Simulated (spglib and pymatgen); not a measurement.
Space group Pbcn (No. 60); a = 7.287 Å, b = 10.672 Å, c = 5.963 Å, α = 90.00°, β = 90.00°, γ = 90.00°

```tsv
atom	site	symmetry	x	y	z
Mg	4c	.2.	0.0000	0.4416	0.2500
Te	8d	1	0.1343	0.1540	0.0085
O	4c	.2.	0.0000	0.0610	0.2500
O	8d	1	0.3509	0.0652	0.0508
O	8d	1	0.1897	0.2935	0.1873
```

**Question.** Decompose the zone-centre vibrations into irreducible representations and say which are IR or Raman active.

**Answer.** Point group mmm, 32 atoms in the primitive cell, 96 modes. Γ = 11Ag + 13B1g + 11B2g + 13B3g + 11Au + 13B1u + 11B2u + 13B3u. Acoustic: B1u + B2u + B3u. IR active: 12B1u + 10B2u + 12B3u. Raman active: 11Ag + 13B1g + 11B2g + 13B3g. Silent: 11Au. (Labels as in phonopy's character tables, standard setting.)

The structure is the DFT-relaxed one (GGA, GGA+U or r2SCAN) of Materials Project entry mp-5746. (spglib and pymatgen; tolerance 0.01 Å.)
